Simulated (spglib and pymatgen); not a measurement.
RbCrI₃ structure problem

Space group C2 (No. 5); a = 14.0413 Å, b = 8.1264 Å, c = 14.4209 Å, α = γ = 90.00°, β = 96.05°

```json
[
 {"atom": "Rb", "site": "4c", "symmetry": "1", "x": "0.1661", "y": "0.4859", "z": "0.1178"},
 {"atom": "Rb", "site": "4c", "symmetry": "1", "x": "0.1616", "y": "0.4530", "z": "0.6194"},
 {"atom": "Cr", "site": "4c", "symmetry": "1", "x": "0.4991", "y": "0.4662", "z": "0.2497"},
 {"atom": "Cr", "site": "2b", "symmetry": "2", "x": "0.5000", "y": "0.4327", "z": "0.5000"},
 {"atom": "Cr", "site": "2a", "symmetry": "2", "x": "0.0000", "y": "0.0038", "z": "0.0000"},
 {"atom": "I", "site": "4c", "symmetry": "1", "x": "0.1665", "y": "0.9777", "z": "0.1642"},
 {"atom": "I", "site": "4c", "symmetry": "1", "x": "0.3326", "y": "0.4505", "z": "0.3363"},
 {"atom": "I", "site": "4c", "symmetry": "1", "x": "0.0848", "y": "0.6966", "z": "0.3975"},
 {"atom": "I", "site": "4c", "symmetry": "1", "x": "0.4205", "y": "0.2615", "z": "0.1062"},
 {"atom": "I", "site": "4c", "symmetry": "1", "x": "0.0764", "y": "0.1749", "z": "0.3918"},
 {"atom": "I", "site": "4c", "symmetry": "1", "x": "0.0825", "y": "0.2409", "z": "0.8963"}
]
```

Q: List the strongest reflections for Ag Kα radiation (λ = 0.560885 Å).

A: Simulated powder pattern, Ag Kα, λ = 0.560885 Å (kinematic, ideal powder, no thermal factors, no anomalous dispersion; the 30 strongest lines at most, above 1 %, up to 2θ = 30°):

| 2θ (°) | d (Å) | I/Imax (%) | hkl |
|---|---|---|---|
| 4.58 | 7.024 | 38 | (110) |
| 4.60 | 6.982 | 17 | (200) |
| 8.97 | 3.585 | 54 | (004) |
| 9.10 | 3.535 | 13 | (022) |
| 9.16 | 3.512 | 29 | (220) |
| 9.22 | 3.491 | 14 | (400) |
| 9.55 | 3.370 | 13 | (221) |
| 9.65 | 3.335 | 12 | (-2 0 4) |
| 9.82 | 3.277 | 64 | (-4 0 2) |
| 9.99 | 3.222 | 100 | (-2 2 2) |
| 10.29 | 3.127 | 18 | (114) |
| 10.42 | 3.090 | 97 | (222) |
| 10.51 | 3.061 | 13 | (204) |
| 10.67 | 3.016 | 50 | (402) |
| 11.08 | 2.905 | 12 | (-2 2 3) |
| 12.18 | 2.644 | 10 | (-4 0 4)+(-5 1 1) |
| 12.49 | 2.578 | 28 | (-2 2 4) |
| 13.17 | 2.445 | 18 | (224) |
| 13.54 | 2.379 | 13 | (404) |
| 14.54 | 2.216 | 15 | (-4 2 4) |
| 15.65 | 2.060 | 16 | (026) |
| 15.87 | 2.032 | 20 | (040)+(514) |
| 15.97 | 2.019 | 56 | (620) |
| 16.03 | 2.012 | 10 | (041) |
| 16.72 | 1.929 | 13 | (226) |
| 17.61 | 1.833 | 16 | (-6 2 4) |
| 18.11 | 1.782 | 11 | (-2 0 8)+(-7 1 4) |
| 18.69 | 1.727 | 15 | (-4 4 2)+(-6 2 5) |
| 19.05 | 1.695 | 14 | (624) |
| 19.16 | 1.685 | 12 | (442) |

The structure is the DFT-relaxed one (GGA, GGA+U or r2SCAN) of Materials Project entry mp-27442. Analysis: spglib and pymatgen, 0.01 Å.
